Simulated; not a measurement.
# Trilayer InSe in a field along the normal: induced dipole (PBEsol)

A gate puts a field across trilayer InSe. How large is the induced dipole, and what happens to the gap?

All values are computed: unnamed code, PBEsol, plane waves, no spin–orbit coupling; sawtooth field with a dipole correction, atoms held at their zero-field places, cell area 13.86 Å². The field is the one in the vacuum. Energy changes count from the zero-field run.

| field (V/Å) | dipole (e·Å) | energy change (meV) | gap on the path (eV) |
| --- | --- | --- | --- |
| 0.05 | 0.084 | -2.1 | 0.68 |
| 0.1 | 0.167 | -8.4 | 0.67 |
| 0.2 | 0.335 | -33.5 | 0.65 |
| 0.3 | ? | ? | ? |
| 0.4 | 0.671 | -134.1 | 0.56 |

**Fit.** A least-squares line through the shown values, as rounded, is dipole = -0.001 + 1.68 × field (V/Å); it misses them by 0.001 e·Å at most. The fit misses the rows by 0.000 e·Å on average, and their plain mean by 0.189 e·Å, so the fit does better. The slope is the electronic polarisability of the cell, α = 1.68 e·Å²/V. It also sets the energy, −αF²/2 for a sheet without a dipole of its own: -134.4 meV at 0.4 V/Å. From the weakest to the strongest field the gap on the path changes by -0.12 eV, since the field shifts the levels of one sheet against the other.

**The withheld row.** The prediction is -0.001 + 1.68 × (0.3) = 0.503 e·Å. The run gave dipole 0.503 e·Å, energy change -75.4 meV, gap on the path 0.61 eV. The miss in dipole is +0.000 e·Å, within the scatter of the fitted rows. The mean of the shown rows would have missed by +0.189 e·Å.

Ions don't move, so the lattice part of the screening is missing; semilocal functionals overestimate polarisabilities somewhat.

Measured cost of this study's runs, whether or not they are used above (InSe, 12 atoms, k-mesh 6×6×1, cutoff 420 eV), all on 4 threads of Arm Neoverse V2, shared host:

| run | level | runs | wall time |
| --- | --- | --- | --- |
| relaxation of atoms | PBEsol+D3(BJ) | 1 | 70 s |
| SCF, states at listed k-points and DOS | PBEsol | 1 | 85 s |
| SCF and bands | PBEsol | 5 | 1.8 to 1.9 min each |
